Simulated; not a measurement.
# Direct or indirect: AlN (F-43m)

```cif
data_structure
_symmetry_space_group_name_H-M 'F-43m'
_symmetry_Int_Tables_number 216
_cell_length_a 4.3680
_cell_length_b 4.3680
_cell_length_c 4.3680
_cell_angle_alpha 90.000
_cell_angle_beta 90.000
_cell_angle_gamma 90.000
_cell_volume 83.34
loop_
_atom_site_label
_atom_site_type_symbol
_atom_site_symmetry_multiplicity
_atom_site_Wyckoff_symbol
_atom_site_fract_x
_atom_site_fract_y
_atom_site_fract_z
_atom_site_occupancy
Al1 Al 4 a 0.00000 0.00000 0.00000 1
N1 N 4 d 0.25000 0.25000 0.75000 1
```

Method: PBE, independent particles, without spin-orbit coupling, line width 0.1 eV (Gaussian). The band structure gives a fundamental gap of 3.33 eV. The spectrum of vertical transitions near the edge:

```csv
E (eV),"Im ε, E ∥ xyz"
2.88,0.00
3.00,0.00
3.12,0.00
3.24,0.00
3.36,0.00
3.48,0.00
3.60,0.00
3.72,0.00
3.84,0.00
3.96,0.00
4.08,0.01
4.20,0.15
4.32,0.39
4.44,0.54
4.56,0.66
4.68,0.75
4.80,0.83
4.92,0.90
5.04,1.08
5.16,1.67
5.28,2.25
5.40,2.65
```

**Question.** Is the gap direct or indirect, and about where do vertical transitions set in?

**Answer.** Indirect, by the band path, whose least direct gap is 4.19 eV. The curves fit this: they stay near zero above 3.33 eV and rise only from about 4.2 eV, though a forbidden direct transition would look alike. Lines are broadened by 0.1 eV, which spreads the edge, and phonons, which would give weak absorption from the fundamental gap up, are left out.

Wall times of the underlying runs (PBE, AlN, 2 atoms, k-mesh 9×9×9, cutoff 420 eV), all on 4 threads of Arm Neoverse V2, shared host:

| run | dense mesh | wall time |
| --- | --- | --- |
| SCF and bands | – | 0.53 s |
| SCF and optical response | 12×12×12 | 3.3 s |

[Logs are printed without paths, hosts, clocks, repeated set-up lines and the standing remarks that a program may print on its own settings, such as how far it seeks lower states.]
